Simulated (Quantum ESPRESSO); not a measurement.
```
RbYTe2
1.0
    4.51541     0.00000     0.00000
   -2.25771     3.91046     0.00000
    0.00000     0.00000    17.03131
Rb Y Te
2 2 4
Direct
  0.33333   0.66667   0.25000
  0.66667   0.33333   0.75000
  0.00000   0.00000   0.00000
  0.00000   0.00000   0.50000
  0.33333   0.66667   0.60014
  0.66667   0.33333   0.39986
  0.66667   0.33333   0.10014
  0.33333   0.66667   0.89986
```
The geometry is a computed Materials Project entry, not a measured one. It is RbYTe2 in P6₃/mmc; whether this form has been observed was not checked. Stability against distortions was not tested. The run has no spin polarisation.

A lattice sum over point charges, one formal value an element (Rb +1, Y +3, Te -2), with no Sternheimer factor, costs far less than a self-consistent run. Taken along the main axis of each site's self-consistent tensor, it gives:

```tsv
site	V along that axis, point charges (a.u.)
Rb (atoms 1, 2)	-0.005
Y (atoms 3, 4)	-0.008
Te (atoms 5, 6, 7, 8)	-0.001
```

How do the values of a PBE PAW density (pw.x of a modified build of Quantum ESPRESSO, JTH datasets) with the all-electron reconstruction of Petrilli and co-workers compare?


| site | Vzz, PAW (a.u.) | PAW over point charges |
|---|---|---|
| Rb | -0.373 | 76 |
| Y | 0.023 | -2.8 |
| Te | -0.079 | – |
Along that axis the sign differs on Y.  Cores are frozen. Rb, Y, Te had no test against all-electron runs. Spin–orbit coupling is left out, a limit on Te.
